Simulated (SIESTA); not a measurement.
A self-consistent single point of LaI3 (Cmcm, 8 atoms in the cell) with SIESTA.

Method of the run: GGA AM05, numerical atomic orbitals DZP, PseudoDojo PBE standard norm-conserving potentials (rewritten from UPF to PSML) (SIESTA).

```xyz
8
Lattice="2.2276 -7.3147 0.0000 2.2276 7.3147 0.0000 0.0000 0.0000 10.1612" Properties=species:S:1:pos:R:3 pbc="T T T"
La     2.2276     3.5469     2.5403
La     2.2276    -3.5469     7.6209
I      2.2276    -2.1682     4.4069
I      2.2276     2.1682     5.7543
I      2.2276     2.1682     9.4875
I      2.2276    -2.1682     0.6737
I      2.2276     6.0592     7.6209
I      2.2276    -6.0592     2.5403
```

Reference input (self-consistent single point, DFT, GGA PBEsol, numerical atomic orbitals DZP, PseudoDojo PBEsol standard norm-conserving potentials (rewritten from UPF to PSML)): XC.functional = GGA; XC.authors = PBEsol; potentials = PseudoDojo PBEsol standard; PAO.BasisSize = DZP; PAO.EnergyShift = 0.01 Ry; MeshCutoff = 400 Ry; kgrid.MonkhorstPack = 7 7 3; OccupationFunction = FD; ElectronicTemperature = 10 K; MaxSCFIterations = 150; SCF.Mixer.Method = Broyden; SCF.Mixer.Weight = 0.25. This run's input differs from it in these lines:

```diff
@@ -1,2 +1,2 @@
-# files in the folder: La.psml I.psml (PseudoDojo PBEsol standard)
+# files in the folder: La.psml I.psml (PseudoDojo PBE standard)
 SystemName  LaI3
@@ -29,3 +29,3 @@
 XC.functional                GGA
-XC.authors                   PBEsol
+XC.authors                   AM05
 PAO.BasisSize                DZP
```

Output, abridged:

```
        iscf     Eharris(eV)        E_KS(eV)     FreeEng(eV)     dDmax    Ef(eV) dHmax(eV)
   scf:    1    -4020.789166    -4011.686960    -4011.686960  1.618420 -4.535521  3.519119
   scf:    2    -4012.535337    -4012.205878    -4012.205878  0.055839 -3.393769  1.517786
   scf:    3    -4012.392773    -4012.312797    -4012.312797  0.034885 -3.799159  0.521418
   scf:    4    -4012.351422    -4012.335075    -4012.335075  0.022336 -4.042116  0.097648
   scf:    5    -4012.338298    -4012.336959    -4012.336959  0.006957 -4.107677  0.015676
   [... 2 lines left out ...]
   scf:    8    -4012.337068    -4012.337065    -4012.337065  0.000294 -4.108438  0.002256
   scf:    9    -4012.337067    -4012.337066    -4012.337066  0.000153 -4.108992  0.001214
   scf:   10    -4012.337067    -4012.337066    -4012.337066  0.000102 -4.109277  0.000777
   scf:   11    -4012.337067    -4012.337066    -4012.337066  0.000061 -4.109495  0.000445
SCF Convergence by DM+H criterion
max |DM_out - DM_in|         :     0.0000607034
max |H_out - H_in|      (eV) :     0.0004445330
SCF cycle converged after 11 iterations

Using DM_out to compute the final energy and forces

siesta: E_KS(eV) =            -4012.3371

siesta: E_KS - E_eggbox =     -4012.3371

siesta: Atomic forces (eV/Ang):
     1   -0.000000    0.036787   -0.000000
     2   -0.000000   -0.036787   -0.000000
     3   -0.000000   -0.057087    0.026566
     4   -0.000000    0.057087   -0.026566
     5   -0.000000    0.057087    0.026566
     6    0.000000   -0.057087   -0.026566
     7   -0.000000   -0.012648    0.000000
     8   -0.000000    0.012648    0.000000
   Tot   -0.000000    0.000000   -0.000000
   Max    0.057087
   Res    0.028051    sqrt( Sum f_i^2 / 3N )
   Max    0.057087    constrained

   [... lines left out ...]
siesta: FreeEng =     -4012.337066
   [... lines left out ...]
siesta:     0.010292    0.000000    0.000000
siesta:     0.000000    0.006924    0.000000
siesta:    -0.000000    0.000000    0.013192

siesta: Cell volume =        331.138771 Ang**3

siesta: Pressure (static):
siesta:                Solid            Molecule  Units
siesta:          -0.00011039         -0.00011918  Ry/Bohr**3
siesta:          -0.01013593         -0.01094238  eV/Ang**3
siesta:         -16.23955342        -17.53162652  kBar
```

The run converged in 11 iterations. Against the reference run the pressure goes from -2.51 to -1.62 GPa, the largest force goes from 0.055 to 0.063 eV/Å and the gap on the mesh moves little (1.811 to 1.810 eV). The full log also holds: “xc_check: WARNING: Pseudopotential generated with GGA PBE functional”.

The starting cell comes from a database of computed structures (which also holds hypothetical and non-ambient phases and stackings), without a prior relaxation at this level. Spin-orbit coupling is off. Values carry the incompleteness of an atom-centred basis.

Cost on one core of a shared machine: roughly 2 min.
